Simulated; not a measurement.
# Screening in SnPHO3 (Cc)

How strongly does SnPHO3 (Cc) screen? Routes: perturbation theory, a sum over states and the RPA step of G0W0.

Method: linear response on PBE, plane waves, PAW.

Report form: the programs' logs are mostly left out.

### 1. Starting point

It takes space group Cc (No. 9, monoclinic). The conventional cell has a = 7.076 Å, b = 12.347 Å, c = 4.682 Å, α = 90.00°, β = 120.93°, γ = 90.00°. Sn has 3 O at 2.17 to 2.24 Å nearest. Nearest to H lie 1 P at 1.41 Å. Nearest to P lie 1 H at 1.41 Å and 3 O at 1.54 to 1.55 Å. Nearest to O lie 1 P at 1.54 Å and 1 Sn at 2.24 Å. O has 1 P at 1.54 Å and 1 Sn at 2.17 Å nearest. Nearest to O lie 1 P at 1.55 Å and 1 Sn at 2.19 Å. Farther neighbours and most contacts between anions are not listed.

Geometry: measured cell, ions relaxed with PBE. The runs that relaxed it are not among those shown.

### 2. Response to a homogeneous field

ε∞ sets how strongly the crystal screens. Perturbation theory gives it with local fields and without a sum over empty bands.

This step: dielectric response by perturbation theory, PBE, plane waves, PAW; PAW set soft_1.

Input file input.yaml:

```yaml
crystal:
  lattice:
    - [3.53785, -6.1734, 0.0]
    - [3.53785, 6.1734, 0.0]
    - [-2.4064519505, 0.0, 4.0161146174]
  atoms:
    - { symbol: Sn, position: [0.0346348397, 0.7576168482, 0.9413116492] }
    - { symbol: Sn, position: [0.7576168482, 0.0346348397, 0.4413116492] }
    - { symbol: H, position: [0.4125363365, 0.3019608886, 0.896928282] }
    - { symbol: H, position: [0.3019608886, 0.4125363365, 0.396928282] }
    - { symbol: P, position: [0.6386177545, 0.3656956079, 0.108934328] }
    - { symbol: P, position: [0.3656956079, 0.6386177545, 0.608934328] }
    - { symbol: O, position: [0.762687513, 0.6070401173, 0.4190579079] }
    - { symbol: O, position: [0.6070401173, 0.762687513, 0.9190579079] }
    - { symbol: O, position: [0.5656347291, 0.1431609431, 0.173991049] }
    - { symbol: O, position: [0.1431609431, 0.5656347291, 0.673991049] }
    - { symbol: O, position: [0.7922713772, 0.3988630448, 0.916646784] }
    - { symbol: O, position: [0.3988630448, 0.7922713772, 0.416646784] }
kpoints:
  mp_grid: { grid: [4, 4, 6] }
hamiltonian:
  xc: pbe
  pseudopotentials: { kind: paw, paw: { folder: soft_1 } }
scf:
  occupations: { method: fixed }
dielectric: {}
```

Started as:

```
dft run input.yaml --threads 2 --pin off --max-ram 92160MiB --backend cuda --events-out ev --progress --plain --runs-dir out --devices 1 --max-vram 13GiB
```

The job ended after 98 s (1 × NVIDIA H100 80GB HBM3 (shared by 6 runs) with 2 threads of AMD EPYC 7R13 (Zen 3), shared host; peak memory 2.8 GiB).

Numbers from this step:

```
stated error of ε∞ : 0.015
```

One over ε∞ averages 0.28, near the quarter of exact exchange in PBE0.

High-frequency dielectric tensor:

```
 3.62  0.00 -0.07
 0.00  3.59  0.00
-0.07  0.00  3.50
```

Born effective charge (e), principal values of the symmetric part by kind of site:

```tsv
atom	atoms with these values	low	middle	high	mean
Sn1	2	2.50	2.89	3.49	2.96
H3	2	-0.41	-0.30	-0.26	-0.32
P5	2	1.83	3.64	4.27	3.24
O7	2	-3.20	-1.57	-1.09	-1.95
O9	2	-3.51	-1.50	-0.98	-1.99
O11	2	-3.21	-1.89	-0.71	-1.94
```

In full for O11:

```
-2.97  0.14  0.48
-0.11 -1.34 -0.49
 0.73 -0.79 -1.50
```

### 3. Independent-particle spectrum

The independent-particle spectrum shows where the oscillator strength lies, before excitons and local fields.

This step: independent-particle optics on PBE, plane waves, PAW; PAW set soft_1.

input.yaml: that of step 2 with these lines changed.

```diff
@@ -25,2 +25,4 @@
   occupations: { method: fixed }
-dielectric: {}
+  n_extra_bands: 120
+output:
+  optics: { e_range: [0, 25], de: 0.1, sigma: 0.2 }
```

The job ended after 76 s (1 × NVIDIA H100 80GB HBM3 (shared by 6 runs) with 2 threads; peak memory 2.9 GiB; 1.9 min of CPU time).

This step gave:

| Quantity | Value |
| --- | --- |
| ε∞ without local fields (xx, yy, zz) | 3.944, 3.948, 3.850 |
| electrons in the f-sum (xx, yy, zz) | 58.47, 57.93, 57.95 |
| bands in the explicit sum (the static value is completed to all bands) | 158 |

The sum gives ε∞ = 3.94, 3.95 and 3.85 without local fields.

The ε₂ has structure finer than the step of the table below, so its rows give means over 1 eV, whole bins alone (the curve runs from 0 to 25 eV). Peaks (eV: height): xx 4.8: 5.22, 5.9: 6.11, 10.4: 3.04; yy 4.5: 4.90, 7.2: 3.91, 9.1: 3.10; zz 4.5: 5.33, 6.7: 4.60, 10.3: 2.94, 13.8: 2.18.

Independent particles, no local fields, Gaussian width 0.2 eV. Table of ε₂ by photon energy; means over each step:

```tsv
photon energy (eV)	xx	yy	zz
2	0	0	0
3	0	9.6e-4	9.6e-6
4	0.524	2.29	1.35
5	4.35	3.58	3.63
6	5.31	3.49	3.69
7	3.04	3.56	3.85
8	2.53	2.61	2.58
9	2.55	2.74	2.42
10	2.75	2.52	2.61
11	2.53	2.36	2.38
12	2.07	1.73	1.50
13	1.67	1.69	1.71
14	1.81	1.79	2.09
15	1.63	1.75	1.77
16	1.56	1.41	1.56
17	1.30	1.18	1.27
18	0.992	0.957	1.07
19	0.815	0.784	0.789
20	0.642	0.677	0.695
21	0.542	0.625	0.558
22	0.436	0.513	0.439
23	0.369	0.414	0.370
24	0.430	0.472	0.429
```

Independent particles, no local fields, Gaussian width 0.2 eV. Loss function against photon energy; read off at these points:

```tsv
photon energy (eV)	xx	yy	zz
3.00	0	0	0
3.50	0	4.5e-4	5.8e-6
4.00	0.00167	0.0330	0.00573
4.50	0.0386	0.103	0.0813
5.00	0.111	0.141	0.143
5.50	0.0946	0.129	0.113
6.00	0.144	0.154	0.153
6.50	0.252	0.184	0.147
7.00	0.257	0.183	0.229
7.50	0.254	0.258	0.284
8.00	0.339	0.319	0.309
8.50	0.270	0.271	0.311
9.00	0.255	0.241	0.260
9.50	0.283	0.317	0.301
10.00	0.289	0.338	0.291
10.50	0.313	0.340	0.328
11.00	0.363	0.392	0.383
11.50	0.389	0.446	0.519
12.00	0.464	0.532	0.546
12.50	0.513	0.461	0.435
13.00	0.528	0.498	0.379
13.50	0.490	0.477	0.372
14.00	0.476	0.464	0.415
14.50	0.507	0.439	0.453
15.00	0.612	0.572	0.584
15.50	0.592	0.641	0.537
16.00	0.604	0.670	0.620
16.50	0.671	0.718	0.731
17.00	0.761	0.856	0.769
17.50	0.873	0.892	0.816
18.00	1.02	1.02	0.935
18.50	1.06	1.02	1.06
19.00	1.16	1.16	1.21
19.50	1.33	1.17	1.21
20.00	1.33	1.07	1.21
20.50	1.32	1.07	1.32
20.70	1.36	1.14	1.36
20.80	1.36	1.15	1.35
21.00	1.34	1.15	1.34
21.50	1.32	1.14	1.33
21.90	1.21	1.20	1.24
22.00	1.18	1.17	1.20
22.50	1.03	1.06	1.04
23.00	0.866	0.961	0.884
23.50	0.669	0.706	0.679
24.00	0.720	0.747	0.707
24.50	0.730	0.850	0.765
25.00	0.701	0.747	0.685
```

Independent particles, no local fields, Gaussian width 0.2 eV. The ε₁ by photon energy:

```tsv
photon energy (eV)	xx	yy	zz
0.0	3.91	3.91	3.81
0.5	3.92	3.93	3.83
1.0	3.97	3.98	3.87
1.5	4.05	4.07	3.96
2.0	4.18	4.23	4.09
2.5	4.37	4.47	4.29
3.0	4.67	4.87	4.61
3.5	5.17	5.74	5.18
4.0	6.32	7.74	6.90
4.5	8.34	4.85	6.09
5.0	4.50	3.55	3.48
5.5	5.28	3.77	4.22
6.0	2.32	3.24	3.20
6.5	1.05	2.61	3.28
7.0	1.74	2.59	1.60
7.5	1.65	1.33	1.30
8.0	1.18	1.29	1.37
8.5	1.82	1.79	1.47
9.0	1.84	1.83	1.81
9.5	1.54	1.17	1.48
10.0	1.50	1.16	1.55
10.5	0.883	0.968	0.848
11.0	0.889	0.726	0.592
11.5	0.575	0.432	0.351
12.0	0.476	0.701	0.773
12.5	0.523	0.846	1.10
13.0	0.573	0.766	1.22
13.5	0.863	0.854	1.24
14.0	0.671	0.845	0.798
14.5	0.514	0.683	0.490
15.0	0.334	0.293	0.411
15.5	0.459	0.295	0.375
16.0	0.330	0.279	0.226
16.5	0.176	0.259	0.194
17.0	0.102	0.169	0.177
17.5	0.107	0.211	0.189
18.0	0.0899	0.229	0.113
18.5	0.178	0.251	0.101
19.0	0.173	0.268	0.217
19.5	0.196	0.327	0.261
20.0	0.271	0.425	0.293
20.5	0.302	0.402	0.276
21.0	0.335	0.390	0.321
21.5	0.365	0.419	0.356
22.0	0.422	0.425	0.416
22.5	0.477	0.470	0.475
23.0	0.535	0.508	0.529
23.5	0.640	0.630	0.626
24.0	0.649	0.649	0.661
24.5	0.635	0.572	0.615
25.0	0.682	0.638	0.680
```

### 4. RPA screening from the G0W0 run

G0W0 replaces the xc potential by the self-energy, built once from these orbitals. Only a window of levels is corrected, while the sums run over the empty bands that the input names. This step takes PAW set soft_1 files.

This step: G0W0 on PBE, plane waves, PAW; PAW set soft_1.

input.yaml: that of step 3 with these lines changed.

```diff
@@ -19,3 +19,3 @@
 kpoints:
-  mp_grid: { grid: [4, 4, 6] }
+  mp_grid: { grid: [2, 2, 4] }
 hamiltonian:
@@ -25,4 +25,7 @@
   occupations: { method: fixed }
-  n_extra_bands: 120
-output:
-  optics: { e_range: [0, 25], de: 0.1, sigma: 0.2 }
+gw:
+  n_empty_bands: 806
+  ecut_chi: 160.0
+  qp_bands: [v4, c4]
+  qp_kpoints: band_edges
+  screening: { model: contour_deformation }
```

Run time: 31 s. Hardware: 1 × NVIDIA H100 80GB HBM3 (shared by 6 runs) with 2 threads; peak memory 2.3 GiB; 39 s of CPU time.

This step gave:

```yaml
bands_summed: 844
rpa_eps_infinity_on_this_mesh_eigenvalues: 3.268, 3.390, 3.436
plane_waves_in_the_screening_matrix: 825
g0w0_gap_on_the_mesh: 5.296 eV
k_of_the_valence_top: 0, 0, 0
k_of_the_conduction_bottom: 0, 0, -0.5
starting_gap_on_the_mesh: 3.596 eV
least_direct_g0w0_gap_on_the_computed_points: 5.549 eV
```

The gap on the mesh goes from 3.60 eV to 5.30 eV, a correction of +1.70 eV. Between the two edge states, bare exchange in place of the xc potential would open the gap by 6.96 eV, and correlation takes back 5.26 eV.

Mean over the mesh in bins of 0.25 1/Å. Table of static inverse dielectric function, diagonal by length of q+G:

```tsv
length of q+G (Å⁻¹)	static inverse dielectric function, diagonal
0.52	0.352
0.74	0.396
1.01	0.459
1.29	0.531
1.51	0.581
1.77	0.639
1.99	0.683
2.26	0.734
2.50	0.772
2.75	0.807
3.00	0.836
3.24	0.860
3.50	0.881
3.75	0.897
4.01	0.912
4.25	0.923
4.50	0.934
4.74	0.943
4.99	0.951
5.25	0.959
5.49	0.965
5.75	0.971
5.99	0.975
6.25	0.980
6.43	0.982
```

### 5. The values together

Times are wall times on 1 × NVIDIA H100 80GB HBM3 (shared by 6 runs) with 2 threads of AMD EPYC 7R13 (Zen 3), shared host, good to a factor of about two.

```tsv
method	mesh	ε∞, low	middle	high	mean	time
perturbation theory (local fields and xc kernel)	4×4×6 (response on 96 points)	3.47	3.59	3.65	3.57	98 s
sum over states (no local fields)	4×4×6	3.85	3.94	3.95	3.91	76 s
RPA with local fields, on the GW mesh	2×2×4	3.27	3.39	3.44	3.36	31 s
```

### 6. Results

| Property | Result |
| --- | --- |
| perturbation theory (local fields and xc kernel) | 3.47, 3.59, 3.65 |
| sum over states (no local fields) | 3.85, 3.94, 3.95 |
| RPA with local fields, on the GW mesh | 3.27, 3.39, 3.44 |

**Reading.** Mean Born effective charge: Sn1 2.96, H3 -0.32, P5 3.24, O7 -1.95, O9 -1.99, O11 -1.94 e. Distinct peaks of the ε₂ (xx) stand at 4.8, 5.9 and 10.4 eV; the one at 5.9 eV is strongest. The loss function (xx) has its highest peak at 20.8 eV. The sum without local fields gives 3.91 in the mean against 3.57 by perturbation theory; local fields lower ε∞ and the xc kernel gives part of it back, though the sum also carries the error of its own mesh. The RPA values on the 2×2×4 mesh average 0.94 times those of perturbation theory (means 3.36 and 3.57). Without the xc kernel RPA should lie a little lower, as the mean does. PBE usually puts the gap too low, which tends to raise ε∞. Ions are clamped, so the lattice part of the static constant is not in these numbers.

[Paths, hosts, dates, memory and timing lines, banners, echoed tables and standing remarks are left out of the program output.]

[Logs are printed without paths, hosts, clocks, repeated set-up lines and the standing remarks that a program may print on its own settings, such as how far it seeks lower states.]

[Runs of the session that timed out or met a known fault of the program may be left out.]

[Cells called generated may have been cut or substituted from an entry of the Crystallography Open Database or the Materials Project.]

[Hosts, paths, dates, database ids (printed as entryN), source tags and the programs' standing remarks are cut or masked in the printed files.]
